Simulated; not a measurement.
The crystal is Te2Mo (P6_3/mmc).

```cif
data_structure
_symmetry_space_group_name_H-M 'P 1'
_symmetry_Int_Tables_number 1
_cell_length_a 3.5182
_cell_length_b 3.5182
_cell_length_c 13.9736
_cell_angle_alpha 90.000
_cell_angle_beta 90.000
_cell_angle_gamma 120.000
_cell_volume 149.79
loop_
_atom_site_label
_atom_site_type_symbol
_atom_site_fract_x
_atom_site_fract_y
_atom_site_fract_z
_atom_site_occupancy
Te1 Te 0.33333 0.66667 0.62100 1
Te2 Te 0.66667 0.33333 0.12100 1
Te3 Te 0.33333 0.66667 0.87900 1
Te4 Te 0.66667 0.33333 0.37900 1
Mo5 Mo 0.33333 0.66667 0.25000 1
Mo6 Mo 0.66667 0.33333 0.75000 1
```

The cell and positions come from the Crystallography Open Database and are kept as given unless a step says otherwise. Spin-orbit coupling is left out unless a run names it. PAW set soft_2, made with PBE.

Gaps computed with an electronic-structure code without a self-energy: LDA 0.68 eV, PBE 0.71 eV, PBE+SOC 0.69 eV, HSE06 1.11 eV and PBE0 1.75 eV.

Question: What gap should G0W0 on PBE give (6×6×2 mesh, 962 empty bands, screening to 200 eV, default PAW files)?

About 0.90 eV: on its mesh the run moves the gap from 0.83 eV by +0.19 eV, and the mesh misses the edges by 0.12 eV. Among the scalar-relativistic levels given, PBE is nearest (−0.19 eV). Bands and cutoff are finite, so the gap is not at the basis limit. The miss can reach some tenths of an eV and take either sign; the mesh is an error of its own. The 6×6×2 mesh is coarse for this cell (its supercell is 21 Å along the shortest edge). The RPA ε∞ on it, from the PBE start, is 10.65 and 19.52; such meshes misread the long-range screening, most where the gap is narrow. The many-body steps are scalar-relativistic: spin-orbit coupling is not in them.

Wall times in the study that this comes from, which may hold more runs than are used here (Te2Mo, 6 atoms, cutoff 420 eV), all on 1 × NVIDIA H100 80GB HBM3 (shared by up to 3 runs) with 3 threads of AMD EPYC 7R13 (Zen 3), shared host:

| run | level | k-mesh | empty bands | screening cutoff | frequencies | wall time |
| --- | --- | --- | --- | --- | --- | --- |
| SCF and bands | PBE | 12×12×2 | – | – | – | 6.1 s |
| G0W0 | PBE | 6×6×2 | 962 | 200 eV | contour deformation | 64 s |
| SCF and bands | HSE06 | 6×6×2 | – | – | – | 48 s |
| SCF and bands | PBE, spin-orbit | 12×12×2 | – | – | – | 6.8 s |
| SCF and bands | PBE0 | 6×6×2 | – | – | – | 42 s |
| SCF and bands | LDA | 12×12×2 | – | – | – | 5.8 s |

[Paths, hosts, dates, memory and timing lines, banners, echoed tables and standing remarks are left out of the program output.]

[Logs are printed without paths, hosts, clocks, repeated set-up lines and the standing remarks that a program may print on its own settings, such as how far it seeks lower states.]

[Runs of the session that timed out or met a known fault of the program may be left out.]

[Cells called generated may have been cut or substituted from an entry of the Crystallography Open Database or the Materials Project.]

[Hosts, paths, dates, database ids (printed as entryN), source tags and the programs' standing remarks are cut or masked in the printed files.]
